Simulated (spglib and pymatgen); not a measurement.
Rb$_{2}$NiP$_{2}$: a form to analyse

Input:

```yaml
crystal:
  lattice:
    - [3.33526, -7.02871, 0.00000]
    - [3.33526, 7.02871, 0.00000]
    - [0.00000, 0.00000, 5.73498]
  atoms:
    - { symbol: Rb, position: [0.78746, 0.21254, 0.25000] }
    - { symbol: Rb, position: [0.21254, 0.78746, 0.75000] }
    - { symbol: Rb, position: [0.41294, 0.58706, 0.25000] }
    - { symbol: Rb, position: [0.58706, 0.41294, 0.75000] }
    - { symbol: Ni, position: [0.00000, 0.00000, 0.00000] }
    - { symbol: Ni, position: [0.00000, 0.00000, 0.50000] }
    - { symbol: P, position: [0.93254, 0.74286, 0.25000] }
    - { symbol: P, position: [0.06746, 0.25714, 0.75000] }
    - { symbol: P, position: [0.74286, 0.93254, 0.75000] }
    - { symbol: P, position: [0.25714, 0.06746, 0.25000] }
```

Question: Determine the space group and list the independent atoms.

Answer: Orthorhombic, point group mmm, Pearson symbol oS20; the primitive cell holds 10 atoms. Sites, in one of the equivalent choices of origin:

Space group Cmcm (No. 63); a = 6.6705 Å, b = 14.0574 Å, c = 5.7350 Å, α = 90.00°, β = 90.00°, γ = 90.00°

```json
[
 {"atom": "Rb", "site": "4c", "symmetry": "m2m", "x": "0.0000", "y": "0.2125", "z": "0.7500"},
 {"atom": "Rb", "site": "4c", "symmetry": "m2m", "x": "0.0000", "y": "0.4129", "z": "0.2500"},
 {"atom": "Ni", "site": "4a", "symmetry": "2/m..", "x": "0.0000", "y": "0.0000", "z": "0.0000"},
 {"atom": "P", "site": "8g", "symmetry": "..m", "x": "0.1623", "y": "0.0948", "z": "0.2500"}
]
```

Coordinates from mp-1205511 of the Materials Project (computed, not measured). (spglib and pymatgen; tolerance 0.01 Å.)
